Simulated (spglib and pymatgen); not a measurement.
**EuNi5As3 in Cmcm**

Space group Cmcm (No. 63); a = 3.7136 Å, b = 12.1000 Å, c = 11.7534 Å, α = β = γ = 90.00°

```
atom  site  symmetry       x       y       z
----  ----  --------  ------  ------  ------
Eu      4c       m2m  0.0000  0.6633  0.2500
Ni      8f       m..  0.0000  0.3065  0.0665
Ni      4b     2/m..  0.0000  0.5000  0.0000
Ni      8f       m..  0.0000  0.0490  0.6445
As      8f       m..  0.0000  0.1211  0.0428
As      4c       m2m  0.0000  0.3850  0.2500
```

### Question
Generate every atomic position in the conventional cell.

### Answer
36 atoms, in fractional coordinates:

```csv
atom,x,y,z
Eu,0.0000,0.3367,0.7500
Eu,0.0000,0.6633,0.2500
Eu,0.5000,0.1633,0.2500
Eu,0.5000,0.8367,0.7500
Ni,0.0000,0.3065,0.0665
Ni,0.0000,0.3065,0.4335
Ni,0.0000,0.6935,0.5665
Ni,0.0000,0.6935,0.9335
Ni,0.5000,0.1935,0.5665
Ni,0.5000,0.1935,0.9335
Ni,0.5000,0.8065,0.0665
Ni,0.5000,0.8065,0.4335
Ni,0.0000,0.5000,0.0000
Ni,0.0000,0.5000,0.5000
Ni,0.5000,0.0000,0.0000
Ni,0.5000,0.0000,0.5000
Ni,0.0000,0.0490,0.6445
Ni,0.0000,0.0490,0.8555
Ni,0.0000,0.9510,0.1445
Ni,0.0000,0.9510,0.3555
Ni,0.5000,0.4510,0.1445
Ni,0.5000,0.4510,0.3555
Ni,0.5000,0.5490,0.6445
Ni,0.5000,0.5490,0.8555
As,0.0000,0.1211,0.0428
As,0.0000,0.1211,0.4572
As,0.0000,0.8789,0.5428
As,0.0000,0.8789,0.9572
As,0.5000,0.3789,0.5428
As,0.5000,0.3789,0.9572
As,0.5000,0.6211,0.0428
As,0.5000,0.6211,0.4572
As,0.0000,0.3850,0.2500
As,0.0000,0.6150,0.7500
As,0.5000,0.1150,0.7500
As,0.5000,0.8850,0.2500
```

Coordinates from mp-16838 of the Materials Project (computed, not measured). (spglib and pymatgen; tolerance 0.01 Å.)
